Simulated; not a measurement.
The lowest doublet and quartet of FSi (SMILES F[Si]); geometries from B3LYP-D3(BJ)/def2-TZVP, each state relaxed from the structure named, with no frequency check.
Doublet (charge 0, multiplicity 2):
```xyz
2

F      0.00000     0.00000    -0.98546
Si     0.00000     0.00000     0.63351
```

| level | gap E(doublet) − E(quartet), vertical, at the doublet's geometry (eV) | cost |
|---|---|---|
| U-HF/cc-pV(T+d)Z | -2.482 | - |
| U-r2SCAN/def2-TZVPP | -3.200 | ×2 |
| U-wB97M-V/def2-TZVPP | -4.008 | ×3 |
| U-B2PLYP/def2-TZVPP | -3.733 | ×2 |
| U-MP2/cc-pV(D+d)Z | -3.227 | - |
| U-MP2/cc-pV(Q+d)Z | -3.329 | - |
| U-SCS-MP2/cc-pV(D+d)Z | -3.444 | - |
| U-CCSD/cc-pV(D+d)Z | -3.472 | - |
| U-CCSD(T)/cc-pV(D+d)Z | -3.503 | ×1 |
| U-CCSD(T)/cc-pV(T+d)Z | -3.546 | ×3 |
| SA-CASSCF(3,4)/cc-pV(Q+d)Z | -3.110 | - |
| SC-NEVPT2 on SA-CASSCF(3,4)/cc-pV(D+d)Z | -3.423 | - |
| FIC-MRCISD+Q on SA-CASSCF(3,4)/cc-pV(D+d)Z | -3.489 | - |
| FIC-MRCISD+Q on SA-CASSCF(3,4)/cc-pV(Q+d)Z | -3.538 | - |

The rows run from -4.008 (U-wB97M-V/def2-TZVPP) to -2.482 eV (U-HF/cc-pV(T+d)Z). From cc-pV(D+d)Z to cc-pV(T+d)Z U-CCSD(T) changes by -0.043. The 3 U-functionals in def2-TZVPP without D3 or D4 span 0.808, from U-wB97M-V to U-r2SCAN.

A positive gap puts the quartet lower; no zero-point energy. U- takes an unrestricted doublet. The quartet is unrestricted in single-reference levels. Active spaces average the two states.

Frozen-core correlation.

Run with an electronic-structure code. Each number belongs to the level named beside it.

Costs are rough ratios of core time to U-PBE/def2-TZVPP (about 2.1 s over the structures, on one shared machine); a dash marks a level with no comparable run of its own.
